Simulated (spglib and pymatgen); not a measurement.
```xyz
21
Lattice="9.3264 0.0000 0.0000 -4.6632 8.0769 0.0000 0.0000 0.0000 3.4292" Properties=species:S:1:pos:R:3 pbc="T T T"
Sc     0.0000     0.0000     0.0000
Sc     4.6632     2.6923     1.7146
Mn     2.2668     2.3334     0.0000
Mn     5.5506     4.9471     0.0000
Mn     6.1722     0.7964     0.0000
Mn     2.0299     6.3331     0.0000
Mn    -0.1935     3.1524     0.0000
Mn    -1.8364     6.6683     0.0000
Mn     3.8192     5.7895     1.7146
Mn     7.7675     1.8747     1.7146
Mn     2.4030     0.4127     1.7146
Mn     1.5584     4.3244     1.7146
Mn    -1.6974     4.5651     1.7146
Mn     0.1390     7.2644     1.7146
P      3.2997     4.3583     0.0000
P      6.7878     3.0402     0.0000
P      3.9022     0.6785     0.0000
P      2.5475     7.7369     1.7146
P      0.7634     2.0023     1.7146
P     -3.3109     6.4147     1.7146
P      0.0000     5.3846     0.0000
```

**Question.** Determine the space group and list the independent atoms.

**Answer.** Hexagonal, point group -6, Pearson symbol hP21; the primitive cell holds 21 atoms. Sites, in one of the equivalent choices of origin:

Space group P-6 (No. 174); a = b = 9.3264 Å, c = 3.4292 Å, α = β = 90.00°, γ = 120.00°

| atom | site | symmetry | x | y | z |
|---|---|---|---|---|---|
| Sc | 1a | -6.. | 0.0000 | 0.0000 | 0.0000 |
| Sc | 1f | -6.. | 0.6667 | 0.3333 | 0.5000 |
| Mn | 3j | m.. | 0.3875 | 0.2889 | 0.0000 |
| Mn | 3j | m.. | 0.1744 | 0.3903 | 0.0000 |
| Mn | 3k | m.. | 0.2832 | 0.0511 | 0.5000 |
| Mn | 3k | m.. | 0.1006 | 0.5652 | 0.5000 |
| P | 3j | m.. | 0.4604 | 0.0840 | 0.0000 |
| P | 3k | m.. | 0.2058 | 0.2479 | 0.5000 |
| P | 1c | -6.. | 0.3333 | 0.6667 | 0.0000 |

The structure is the DFT-relaxed one (GGA, GGA+U or r2SCAN) of Materials Project entry mp-1190950. Analysis: spglib and pymatgen, 0.01 Å.
